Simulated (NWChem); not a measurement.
```json
[
 {"": "A", "SMILES": "[CH3][Mg][S]C", "formula": "C2H6MgS", "geometry optimised at": "PBE0/def2-SVP"},
 {"": "B", "SMILES": "Cl[Se]I", "formula": "SeICl", "geometry optimised at": "PBE0/def2-SVP"},
 {"": "C", "SMILES": "C[N](C)[InH2]", "formula": "C2H8InN", "geometry optimised at": "PBE0/def2-SVP"},
 {"": "D", "SMILES": "[F][Mg][SiH3]", "formula": "MgSiH3F", "geometry optimised at": "B3LYP/6-31G* (spherical d)"}
]
```

Q: Rank by dipole moment, lowest first, as NWChem gives it at PBE/def2-SVP; def2 core potentials past Kr. Flexible species stand in one conformer each, which need not be the lowest.

A: C (0.52 D), B (0.86 D), D (1.23 D), A (1.61 D)
